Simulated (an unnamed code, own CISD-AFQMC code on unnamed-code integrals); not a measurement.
Members of the series B-XY, Y = H; each row names its spin state. Isolated molecules, 0 K electronic values unless said otherwise. One relaxed conformer stands for each flexible species; it need not be the lowest. Strings in code marks are SMILES.

Quantity: adiabatic spin-state energy, in kcal/mol. The DFT solution of `[BH-]F`, `[BH-]Cl` and `[BH2-]` is unstable or spin-contaminated; the geometry comes from it. HF references are unrestricted for open shells and restricted for singlets. The restricted reference of `[BH2-]`, `[BH-]F`, `[BH-]Cl` and `[BH-]S` is unstable towards unrestricted orbitals. AFQMC values (own CISD-AFQMC code on the unnamed code integrals) carry a statistical error of up to ±0.29 kcal/mol (one standard error) and the bias of the phaseless constraint.

Level 1: composite: frozen-core CCSD(T) with HF/aug-cc-pVQZ and the correlation energy extrapolated as X^-3 from aug-cc-pVTZ and aug-cc-pVQZ, plus phaseless AFQMC minus CCSD(T) in aug-cc-pVDZ // PBE0-D3(BJ)/def2-TZVPD (unnamed code)
Level 2: frozen-core CCSD(T)/aug-cc-pVQZ // PBE0-D3(BJ)/def2-TZVPD (unnamed code)
Level 3: B3LYP/aug-cc-pVTZ // PBE0-D3(BJ)/def2-TZVPD (unnamed code)
Level 4: PBE/aug-cc-pVTZ // PBE0-D3(BJ)/def2-TZVPD (unnamed code)

```json
[
 {"species": "`[BH-]S`: multiplicity 3 minus multiplicity 1", "level 1": "15.0", "level 2": "15.4", "level 3": "…", "level 4": "13.0"},
 {"species": "`[BH-]F`: multiplicity 3 minus multiplicity 1", "level 1": "15.9", "level 2": "15.5", "level 3": "11.9", "level 4": "…"},
 {"species": "`[BH-]Cl`: multiplicity 3 minus multiplicity 1", "level 1": "12.5", "level 2": "12.0", "level 3": "9.84", "level 4": "5.70"},
 {"species": "`[BH-]B`: multiplicity 3 minus multiplicity 1", "level 1": "18.8", "level 2": "18.4", "level 3": "…", "level 4": "16.6"},
 {"species": "`[BH2-]`: multiplicity 3 minus multiplicity 1", "level 1": "-0.22", "level 2": "…", "level 3": "…", "level 4": "-6.26"}
]
```

Q: Fill in the missing entries.

A: 
- `[BH-]S`: multiplicity 3 minus multiplicity 1, level 3: 15.2
- `[BH-]F`: multiplicity 3 minus multiplicity 1, level 4: 7.72
- `[BH-]B`: multiplicity 3 minus multiplicity 1, level 3: 18.0
- `[BH2-]`: multiplicity 3 minus multiplicity 1, level 2: -0.44
- `[BH2-]`: multiplicity 3 minus multiplicity 1, level 3: -1.97
